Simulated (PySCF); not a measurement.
Al2(mu-NH2)2(OH)4, H8Al2N2O4, singlet (GFN2-xTB optimised geometry):

```
16

Al     0.628     1.215     0.000
Al    -0.628    -1.208     0.000
N      0.002     0.002     1.400
H     -0.719     0.377     2.006
H      0.726    -0.374     2.001
O      2.275     1.215     0.000
H      3.216     1.179     0.000
O     -0.326     2.557     0.000
H     -0.903     3.301     0.000
N      0.002     0.002    -1.400
H     -0.719     0.376    -2.005
H      0.727    -0.373    -2.002
O      0.321    -2.554     0.001
H      0.894    -3.301     0.000
O     -2.275    -1.203    -0.001
H     -3.216    -1.157    -0.002
```

Computed with PySCF with PBE0/def2-TZVP.

### Question
What are the frontier orbital energies and the dipole moment?

### Answer
HOMO-2 -8.19 eV, HOMO-1 -8.11 eV, HOMO -7.63 eV, LUMO 0.46 eV, LUMO+1 1.51 eV; dipole moment 0.01 D.

On the same geometry PBE/def2-TZVP (PySCF) gives HOMO-2 -6.48 eV, HOMO-1 -6.39 eV, HOMO -6.04 eV, LUMO -0.38 eV, LUMO+1 0.66 eV; dipole moment 0.01 D.

Meta-Löwdin charges at PBE0/def2-TZVP: Al1 1.12, Al2 1.12, N3 -0.70, H4 0.25, H5 0.25, O6 -0.82, H7 0.36, O8 -0.82, H9 0.36, N10 -0.70, H11 0.25, H12 0.25, O13 -0.82, H14 0.36, O15 -0.82, H16 0.36.
